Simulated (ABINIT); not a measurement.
## Several settings converged on NaI (I4mm, 2 atoms in the cell)

```
NaI
1.0
    0.00000     3.24471     3.24471
    3.24471     0.00000     3.24471
    3.24471     3.24471     0.00000
Na I
1 1
Direct
  0.00771   0.00771   0.99229
  0.50000   0.50000   0.50000
```

Base method: LDA (PW92), norm-conserving pseudopotentials (PseudoDojo nc-sr-04 LDA standard) (plane waves; ABINIT 10.0.3).

Base settings: pseudos = [Na.upf, I.upf]; ecut = 44 Ha; occopt = 3; tsmear = 0.00036749 Ha; ngkpt = 3 3 3; nshiftk = 1; shiftk = 0 0 0; potentials = PseudoDojo nc-sr-04 LDA standard; nband = 13; kptopt = 1.

The count of work is k-points × plane waves × bands × iterations; it is no time. 

**The k-point mesh**

Only quantities that move along the ladder and can be compared are tabulated.

| ngkpt | free energy less the last step's (meV/atom) | pressure (GPa) | gap on the mesh (eV) | count of work / last |
|---|---|---|---|---|
| 2 2 2 | 224.91 | 0.62 | 3.180 | 0.0057 |
| 3 3 3 | 23.99 | -1.37 | 3.288 | 0.017 |
| 4 4 4 | 3.29 | -1.65 | 3.306 | 0.037 |
| 5 5 5 | 0.52 | -1.70 | 3.310 | 0.051 |
| 7 7 7 | 0.02 | -1.71 | 3.310 | 0.11 |
| 9 9 9 | 0.00 | -1.71 | 3.310 | 0.21 |
| 11 11 11 | 0.00 | -1.71 | 3.310 | 0.36 |
| 13 13 13 | 0.00 | -1.71 | 3.310 | 0.56 |
| 16 16 16 | 0.00 | -1.71 | 3.310 | 1.0 |

Coarsest ngkpt that holds the pressure within 1 GPa of the last step, with all finer ones: 3 3 3, at 0.017 of the last step's count of work; the step before is off by 2.3 GPa.

Coarsest ngkpt that holds the free energy within 1 meV/atom of the last step, with all finer ones: 5 5 5, at 0.051 of the last step's count of work; the step before is off by 3.3 meV/atom.

**The width of Fermi-Dirac smearing**

The mesh stays at the base's, so the ladder's end is converged at best in this setting alone.

Only quantities that move along the ladder and can be compared are tabulated.

| tsmear | free energy less the last step's (meV/atom) | pressure (GPa) |
|---|---|---|
| 0.0367493 Ha | -217.68 | -0.20 |
| 0.0183747 Ha | -8.98 | -1.26 |
| 0.00734986 Ha | -0.01 | -1.37 |
| 0.00367493 Ha | 0.00 | -1.37 |
| 0.00073499 Ha | 0.00 | -1.37 |

Widest tsmear that holds the free energy within 1 meV/atom of the last step, with all finer ones: 0.00734986 Ha; the step before is off by 9.0 meV/atom.

Widest tsmear that holds the pressure within 1 GPa of the last step, with all finer ones: 0.0183747 Ha; the step before is off by 1.2 GPa.

On the base run: the starting cell has typed, rounded lattice constants, without a prior relaxation at this level. Its lattice was rescaled by up to half a per cent. One atom was moved a little off its site on purpose. Spin-orbit coupling is off.
